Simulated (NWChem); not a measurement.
```
            SMILES  formula  geometry optimised at
-  ---------------  -------  ---------------------
A    [NH](C)[AlH2]   CH6AlN          PBE0/def2-SVP
B      C[NH][InH2]   CH6InN          PBE0/def2-SVP
C    C[O][Mg][CH3]  C2H6MgO          PBE0/def2-SVP
D  [Be]([O]C)[CH3]  C2H6BeO          PBE0/def2-SVP
```

**Question.** Rank by static isotropic polarisability, lowest first, as NWChem gives it at B3LYP/def2-SVPD; def2 core potentials past Kr. Flexible species stand in one conformer each, which need not be the lowest.

**Answer.** D (46.6 bohr³), A (53.2 bohr³), C (57.5 bohr³), B (64.6 bohr³)
